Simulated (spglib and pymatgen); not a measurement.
## B2Ru in Pmmn

Space group Pmmn, origin choice 1 (No. 59); a = 2.8672 Å, b = 4.6516 Å, c = 4.0396 Å, α = β = γ = 90.00°

```csv
atom,site,symmetry,x,y,z
B,4e,m..,0.0000,0.1956,0.3627
Ru,2a,mm2,0.0000,0.0000,0.8467
```

The cell is strained by +3 % along [100]; perpendicular directions and fractional coordinates are kept.

What space group results, and how do the sites split?

Orthorhombic, point group mmm (order 8, from 8), Pearson symbol oP6. Geometry alone; nothing is said of energy. Sites in one of the equivalent settings:

Space group Pmmn, origin choice 1 (No. 59); a = 2.953 Å, b = 4.652 Å, c = 4.040 Å, α = 90.00°, β = 90.00°, γ = 90.00°

```csv
atom,site,symmetry,x,y,z
B,4e,m..,0.0000,0.1956,0.3627
Ru,2a,mm2,0.0000,0.0000,0.8467
```

Structure: Materials Project mp-1077, relaxed with DFT. (spglib and pymatgen; tolerance 0.01 Å.)
